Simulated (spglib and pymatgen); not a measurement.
Space group P4/nmm, origin choice 1 (No. 129); a = b = 4.003 Å, c = 7.594 Å, α = β = γ = 90.00°

```csv
atom,site,symmetry,x,y,z
Tm,2c,4mm,0.0000,0.5000,0.3474
Ti,2a,-4m2,0.0000,0.0000,0.0000
Ge,2c,4mm,0.5000,0.0000,0.2481
```

Task: Generate every atomic position in the conventional cell.

Result: 6 atoms, in fractional coordinates:

```
atom       x       y       z
----  ------  ------  ------
Tm    0.0000  0.5000  0.3474
Tm    0.5000  0.0000  0.6526
Ti    0.0000  0.0000  0.0000
Ti    0.5000  0.5000  0.0000
Ge    0.0000  0.5000  0.7519
Ge    0.5000  0.0000  0.2481
```

Coordinates from mp-15293 of the Materials Project (computed, not measured). By spglib and pymatgen, symprec 0.01 Å.
